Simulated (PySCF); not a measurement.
Gas-phase reaction: 6 CH3Cl → 3 CH2Cl2 + C3H6 (cyclic) + 3 H2

Computed with PySCF (xtb for GFN2) and rigid-rotor harmonic-oscillator thermochemistry at 1 bar. The comparison is the NASA 1993 polynomial table, which mixes measured and estimated data. † marks an energy on the PBE0/def2-TZVP geometry and frequencies; other levels use their own. All species are closed-shell singlets. B3LYP is the form with VWN-RPA correlation.

```tsv
level	ΔH°(298 K), kJ
table	258.9
B3LYP/def2-TZVP†	284.7
BLYP/def2-TZVP†	___
GFN2-xTB	266.8
PBE/def2-TZVP†	251.4
PBE0/def2-TZVP	___
r2SCAN/def2-TZVP†	___
ωB97M-V/def2-TZVP†	___
ωB97X-V/def2-TZVP†	268.3
```

### Question
Fill in the missing entries.

### Answer

- BLYP/def2-TZVP†, ΔH°(298 K), kJ: 267.5
- PBE0/def2-TZVP, ΔH°(298 K), kJ: 274.1
- r2SCAN/def2-TZVP†, ΔH°(298 K), kJ: 258.2
- ωB97M-V/def2-TZVP†, ΔH°(298 K), kJ: 264.1
